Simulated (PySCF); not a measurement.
Gas-phase reaction: 2 (CH₃)₃SiF + 3 CF₂ → 2 SiF₄ + C₃H₈ + 2 C₃H₅ (allyl)

Computed with PySCF and rigid-rotor harmonic-oscillator thermochemistry at 1 bar. † marks an energy on the PBE0/def2-TZVP geometry and frequencies; other levels use their own. 6-31G* has spherical d functions here. Open shells (unrestricted): C₃H₅ (allyl) (multiplicity 2); the rest are closed-shell singlets. B3LYP is the form with VWN-RPA correlation. Warning, spin contamination: C₃H₅ (allyl) (HF/6-31G*).

HF/6-31G* gives ΔH°(298 K) = -1319 kJ.

Task: What do B3LYP/6-31G*, B3LYP/def2-TZVP†, PBE/def2-TZVP† give?

Result: B3LYP/6-31G*: -1171 kJ; B3LYP/def2-TZVP†: -1247 kJ; PBE/def2-TZVP†: -1161 kJ. For scale, ΔH°(298 K) is -1319 kJ at this level, -1169 kJ at ωB97M-V/def2-TZVP†, and runs from -1408 to -1047 kJ over the 18 levels computed († marks an energy on the PBE0/def2-TZVP geometry).
